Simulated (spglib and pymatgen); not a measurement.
## BaLaMgRuO6: one structure

Space group I-4 (No. 82); a = b = 5.665 Å, c = 8.150 Å, α = β = γ = 90.00°

```csv
atom,site,symmetry,x,y,z
Ba,2a,-4..,0.0000,0.0000,0.0000
La,2b,-4..,0.0000,0.0000,0.5000
Mg,2d,-4..,0.5000,0.0000,0.2500
Ru,2c,-4..,0.0000,0.5000,0.2500
O,4f,2..,0.0000,0.5000,0.0066
O,8g,1,0.2897,0.3031,0.2326
```

Question: Compute the powder pattern for Ag Kα radiation (λ = 0.560885 Å).

Answer: Simulated powder pattern, Ag Kα, λ = 0.560885 Å (kinematic, ideal powder, no thermal factors, no anomalous dispersion; the 30 strongest lines at most, above 1 %, up to 2θ = 30°):

```csv
2θ (°),d (Å),I/Imax (%),hkl
6.91,4.651,17,(101)
7.89,4.075,4.6,(002)
8.03,4.006,9.6,(110)
11.27,2.857,100,(112)
11.36,2.832,54,(200)
13.15,2.450,3.1,(103)
13.31,2.419,7.2,(121)+(211)
13.85,2.326,23,(202)
15.82,2.037,19,(004)
16.10,2.003,34,(220)
17.41,1.853,2.9,(123)+(213)
17.54,1.840,1.3,(301)
17.77,1.816,3.1,(114)
17.95,1.797,3.7,(222)
18.01,1.791,2.1,(310)+(130)
19.52,1.654,26,(204)
19.69,1.640,49,(132)+(312)
20.95,1.543,2.1,(231)+(321)
22.65,1.428,23,(224)
22.84,1.416,11,(400)
23.61,1.371,1.4,(125)+(215)
23.89,1.355,1.6,(411)+(141)
24.06,1.345,2.2,(314)+(134)
24.20,1.338,2.0,(402)
25.18,1.286,11,(116)
25.54,1.269,9.3,(332)
25.58,1.267,13,(420)+(240)
26.47,1.225,2.7,(206)
26.81,1.210,4.4,(242)+(422)
27.91,1.163,11,(404)
```

Coordinates from mp-39249 of the Materials Project (computed, not measured). (spglib and pymatgen; tolerance 0.01 Å.)
